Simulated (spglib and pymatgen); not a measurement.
A powder of Tm12Al7Si is tetragonal.

Simulated powder pattern, Cu Kα, λ = 1.54184 Å (kinematic, ideal powder, no thermal factors, no anomalous dispersion; the 18 strongest lines at most, above 1 %, up to 2θ = 90°):

| 2θ (°) | I/Imax (%) |
|---|---|
| 23.78 | 41 |
| 24.57 | 28 |
| 24.91 | 43 |
| 27.35 | 18 |
| 28.72 | 23 |
| 32.58 | 25 |
| 32.78 | 100 |
| 33.18 | 39 |
| 33.43 | 44 |
| 34.46 | 100 |
| 34.70 | 19 |
| 35.03 | 23 |
| 36.00 | 19 |
| 37.03 | 28 |
| 54.12 | 35 |
| 56.44 | 25 |
| 56.83 | 23 |
| 62.46 | 23 |

Question: Index the lines and give the lattice centring and cell parameters.

Answer: Centring I, a = b = 11.456 Å, c = 14.970 Å, α = β = γ = 90.00°. Lines: 23.78° (004), 24.57° (310), 24.91° (213), 27.35° (312), 28.72° (321), 32.58° (224), 32.78° (411), 33.18° (330), 33.43° (323), 34.46° (314), 34.70° (215), 35.03° (420), 36.00° (006), 37.03° (413), 54.12° (417), 56.44° (624), 56.83° (710)+(550), 62.46° (714)+(554). The structure behind the pattern has space group I4/mcm (No. 140); the lines alone need not fix it.

Structure: Materials Project mp-1208126, relaxed with DFT. By spglib and pymatgen, symprec 0.01 Å.
